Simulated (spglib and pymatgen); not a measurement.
Simulated powder pattern, Co Kα, λ = 1.79026 Å (kinematic, ideal powder, no thermal factors, no anomalous dispersion; the 14 strongest lines at most, above 1 %, up to 2θ = 90°):

| 2θ (°) | I/Imax (%) |
|---|---|
| 44.71 | 25 |
| 48.96 | 26 |
| 51.33 | 100 |
| 68.45 | 14 |
| 82.42 | 17 |

Problem. To which candidate does the pattern belong?
A. TiTc, Pm-3m (No. 221), a = b = c = 3.0945 Å, α = β = γ = 90.00°
B. TaTc, Pm-3m (No. 221), a = b = c = 3.1750 Å, α = β = γ = 90.00°
C. Tc3Rh, P6₃/mmc (No. 194), a = b = 5.4834 Å, c = 4.3257 Å, α = β = 90.00°, γ = 120.00°
D. TcRh3, P6₃/mmc (No. 194), a = b = 5.4346 Å, c = 4.3207 Å, α = β = 90.00°, γ = 120.00°

Solution. D, TcRh3, P6₃/mmc (No. 194), a = b = 5.4346 Å, c = 4.3207 Å, α = β = 90.00°, γ = 120.00°

Other candidates: TiTc, DFT-relaxed, Materials Project mp-11573; TaTc, DFT-relaxed, Materials Project mp-11572; Tc3Rh, DFT-relaxed, Materials Project mp-861626.

Coordinates from mp-867352 of the Materials Project (computed, not measured). (spglib and pymatgen; tolerance 0.01 Å.)
